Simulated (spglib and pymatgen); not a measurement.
```
Y3BeCrS7
1.0
    9.58863     0.00000     0.00000
   -4.79431     8.30400     0.00000
    0.00000     0.00000     6.00610
Y Be Cr S
6 2 2 14
Cartesian
  3.05873   1.22925   4.59521
  0.46480   3.26356   1.59216
  6.99470   2.03431   4.59521
  1.73559   7.07475   1.59216
  4.32951   5.04043   4.59521
 -2.20039   6.26968   1.59216
  4.79431   2.76800   2.09114
  0.00000   5.53600   5.09419
  0.00000   0.00000   5.77138
  0.00000   0.00000   2.76833
  1.75166   0.73375   1.22440
  0.24038   1.88385   4.22745
  8.07736   1.15010   1.22440
  3.04266   7.57025   4.22745
  4.55393   6.42014   1.22440
 -3.28304   7.15389   4.22745
  2.98658   3.46477   2.91062
 -1.50729   4.31883   5.91367
  5.09477   0.85407   2.91062
  1.80774   4.83923   5.91367
  6.30160   3.98516   2.91062
 -0.30045   7.44993   5.91367
  4.79431   2.76800   5.99625
  0.00000   5.53600   2.99320
```

Compute the reciprocal basis b1, b2, b3 (a_i·b_j = 2π δ_ij).

rows in 1/Å:
```
0.6553  0.3783  0.0000
0.0000  0.7566  0.0000
0.0000  0.0000  1.0461
```

Zone volume 0.5187 Å⁻³.

How many irreducible k-points remain of a Γ-centred 4×4×6 mesh, with time reversal?

16 of 96.

Give a standard band path and its points in this reciprocal basis.

One answer among several that fit: the path of Hinuma et al. (seekpath, lattice type hP2): Γ–M, M–K, K–Γ, Γ–A, A–L, L–H, H–A, L–M, H–K.

```tsv
point	k1	k2	k3
Γ	0.0000	0.0000	0.0000
M	0.5000	0.0000	0.0000
K	0.3333	0.3333	0.0000
A	0.0000	0.0000	0.5000
L	0.5000	0.0000	0.5000
H	0.3333	0.3333	0.5000
```

Structure: Materials Project mp-1191316, relaxed with DFT. (spglib and pymatgen; tolerance 0.01 Å.)
